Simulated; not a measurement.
System: AlF (charge 0, singlet). 
Geometry from a B3LYP-D3(BJ)/def2-TZVP optimisation:
SMILES: [F][Al]
```xyz
2

Al     0.0000     0.0000    -0.6838
F      0.0000     0.0000     0.9878
```
Charge 0, spin multiplicity 1.

PBE beside other levels, property by property. Valence correlation only, unless marked. Open shells are spin-unrestricted. Spin-orbit coupling is left out. No relativistic terms. CBS(X,Y): correlation extrapolated as X^-3; Hartree-Fock from the larger set (for Q and 5 zeta extrapolated as (X+1)exp(-9√X)). Atomisation energies are electronic, to ground-state atoms; the column to compare with has the core term from cc-pwCVTZ added, other frozen-core levels have none. Vertical energies are electronic, to the SCF solution reached for that spin. The coupled-cluster column is a level with limits of its own: (a) CCSD(T)/CBS(aug-cc-pV(T+d)Z,aug-cc-pV(Q+d)Z); (b) CCSD(T)/CBS(cc-pV(Q+d)Z,cc-pV(5+d)Z).

| property | r2SCAN/def2-TZVPD | r2SCAN-D4/def2-TZVPD (unnamed code + dftd4) | CCSD(T)/aug-cc-pV(D+d)Z | coupled cluster |
|---|---|---|---|---|
| vertical ionisation energy to the doublet (eV) | 9.45 | 9.45 | 9.66 | 9.71 (a) |
| atomisation energy (kcal/mol) | 158.9 | 159.0 | 154.4 | 163.7 (b) |

Question: What does PBE/def2-TZVPD give for each property, and on which side of coupled cluster does it fall?

Answer: 
- vertical ionisation energy to the doublet: PBE lies 0.08 eV below coupled cluster; PBE gives 9.63 eV.
- atomisation energy: PBE lies 1.3 kcal/mol below coupled cluster; PBE gives 162.4 kcal/mol.
